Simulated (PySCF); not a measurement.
Gas-phase reaction: 2 SnF2 + SnCl4 ⇌ SnF4 + 2 SnCl2

Method: PySCF energies plus ideal-gas RRHO corrections (1 bar). † marks an energy on the PBE0/def2-TZVP geometry and frequencies. MP2 freezes the core. All species are closed-shell singlets. B3LYP is the form with VWN-RPA correlation. Sn: scalar-relativistic def2 core potential, no spin-orbit coupling. MP2 isn't extrapolated to the basis-set limit; its ΔH°(298 K) is 53.5 kJ in def2-SVP and 55.2 kJ in def2-TZVPP. The harmonic model lacks anharmonicity and excited electronic states, which grow with temperature; levels with a mode under 35 cm⁻¹ are left out. Soft modes under 120 cm⁻¹ make the harmonic entropy rough for SnCl4, SnCl2.

ΔH° and ΔS° at 298 K: B3LYP/def2-TZVP† 49 kJ, 4 J/K; HF/def2-TZVP† 34 kJ, 4 J/K; MP2/def2-SVP† 54 kJ, 4 J/K.

Q: With the heat capacities included, give log10 K (1 bar) at 1000, 1400, 1600, 2000, 2500 K from B3LYP/def2-TZVP†, HF/def2-TZVP†, MP2/def2-SVP†.

A: 
```
T (K)  B3LYP/def2-TZVP†  HF/def2-TZVP†  MP2/def2-SVP†
-----  ----------------  -------------  -------------
1000               -2.4           -1.6           -2.6
1400               -1.7           -1.1           -1.8
1600               -1.4           -0.9           -1.6
2000               -1.1           -0.7           -1.2
2500               -0.9           -0.5           -1.0
```
